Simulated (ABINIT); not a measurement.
ABINIT 10.0.3, DFT, PBE, plane waves, PseudoDojo 0.5 standard norm-conserving PBE (local tails restored to the Coulomb form): Na2H6Pt (from the phase in space group 225, mp-690785) (H6Na2Pt), 9 atoms. Basis and mesh were picked for this test and aren't claimed converged.

- cell: 5.13, 5.13, 5.13 Å; 60, 60, 60°
- task: scf
- ecut: 44 Ha
- nband: 24
- k mesh (ngkpt): 4×4×4
- shiftk: 0×0×0
- nstep: 100
- tolvrs: 1e-09
- occopt: 7
- tsmear: 0.002 Ha
- diemac: 12
- prtwf: 0
- prtden: 0
- iscf: 7 (default)
- npulayit: 7 (default)
- diemix: 1 (default)
- dielng: 1.07748 (default)
- kptopt: 1 (default)
- k-points after symmetry: 8
- bands: 24
- symmetry operations: 48

Settings of this run: paral_kgb = 1, np_spkpt = 2, npband = 1, npfft = 1, bandpp = 24, wfoptalg = 111, nline = 4, rmm_diis = 0, nnsclo = 0, istwfk = *1; 2 ranks.

```tsv
iteration	deltaE (Ha)	residm	vres2
1	-1.525E+02	1.221E+00	2.545E+05
2	-1.815E+01	4.186E+00	1.768E+04
3	6.317E+00	4.529E+00	6.965E+03
4	2.613E+00	4.296E+00	3.701E+02
5	-3.072E+00	3.233E+00	4.244E+02
6	1.825E+00	3.476E+00	4.163E+02
7	-2.575E+00	3.388E+00	2.788E+02
8	1.310E+00	3.770E+00	7.936E+02
9	-2.243E+00	3.750E+00	1.853E+02
10	1.524E+00	3.826E+00	9.615E+02
11	-1.931E+00	3.940E+00	1.190E+02
12	1.364E+00	3.979E+00	1.224E+03
13	-1.857E+00	4.109E+00	8.365E+01
14	1.479E+00	4.069E+00	1.310E+03
…	…	…	…
51	-1.731E+00	4.431E+00	6.199E+02
52	1.795E+00	4.050E+00	5.982E+01
53	-1.554E+00	4.451E+00	6.718E+02
54	1.838E+00	4.053E+00	1.160E+02
55	-1.332E+00	4.317E+00	2.019E+03
56	2.204E+00	3.894E+00	2.740E+02
57	-1.697E+00	4.364E+00	1.646E+03
58	1.679E+00	3.905E+00	3.677E+02
…	…	…	…
93	-2.530E-01	4.868E+00	9.063E+00
94	4.474E-01	4.314E+00	8.144E+00
95	-3.723E-01	4.903E+00	4.111E+00
96	4.221E-01	4.309E+00	9.636E+00
97	-3.335E-01	4.784E+00	1.596E+01
98	4.771E-01	4.194E+00	6.722E+00
99	-4.192E-01	4.599E+00	1.604E+01
100	4.898E-01	4.367E+00	9.641E+00
```

It was not converged within nstep = 100 iterations.

Q: What should be changed so that self-consistency is reached?

A: This is not unique; one that fits is wfoptalg = 114, istwfk = set by the k-point (default) (11 SCF iterations), all else kept. Counts are of single runs.
